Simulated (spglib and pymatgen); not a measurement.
Simulated powder pattern, Co Kα, λ = 1.79026 Å (kinematic, ideal powder, no thermal factors, no anomalous dispersion; the 14 strongest lines at most, above 1 %, up to 2θ = 90°):

```json
[
 {"2θ (°)": "28.10", "I/Imax (%)": "64"},
 {"2θ (°)": "29.24", "I/Imax (%)": "23"},
 {"2θ (°)": "31.85", "I/Imax (%)": "67"},
 {"2θ (°)": "31.93", "I/Imax (%)": "22"},
 {"2θ (°)": "32.14", "I/Imax (%)": "44"},
 {"2θ (°)": "34.92", "I/Imax (%)": "100"},
 {"2θ (°)": "35.19", "I/Imax (%)": "23"},
 {"2θ (°)": "37.26", "I/Imax (%)": "39"},
 {"2θ (°)": "42.74", "I/Imax (%)": "28"},
 {"2θ (°)": "51.78", "I/Imax (%)": "58"},
 {"2θ (°)": "54.25", "I/Imax (%)": "98"},
 {"2θ (°)": "54.44", "I/Imax (%)": "25"},
 {"2θ (°)": "56.58", "I/Imax (%)": "33"},
 {"2θ (°)": "57.12", "I/Imax (%)": "22"}
]
```

### Question
Pick the candidate that matches the pattern.
A. Cd2GeAs4, Pnma (No. 62), a = 7.3748 Å, b = 7.5553 Å, c = 12.9337 Å, α = β = γ = 90.00°
B. Rb2Cd5As4, Cmcm (No. 63), a = 12.6636 Å, b = 7.7830 Å, c = 12.7481 Å, α = β = γ = 90.00°
C. Rb(GeAs)3, Pnma (No. 62), a = 10.2939 Å, b = 3.8919 Å, c = 19.4428 Å, α = β = γ = 90.00°
D. Cd3AsCl3, Pnma (No. 62), a = 13.2942 Å, b = 8.1317 Å, c = 7.1188 Å, α = β = γ = 90.00°

### Answer
A, Cd2GeAs4, Pnma (No. 62), a = 7.3748 Å, b = 7.5553 Å, c = 12.9337 Å, α = β = γ = 90.00°

Other candidates: Rb2Cd5As4, DFT-relaxed, Materials Project mp-1191656; Cd3AsCl3, DFT-relaxed, Materials Project mp-27899; Rb(GeAs)3, DFT-relaxed, Materials Project mp-1192510.

Structure: Materials Project mp-5712, relaxed with DFT. By spglib and pymatgen, symprec 0.01 Å.
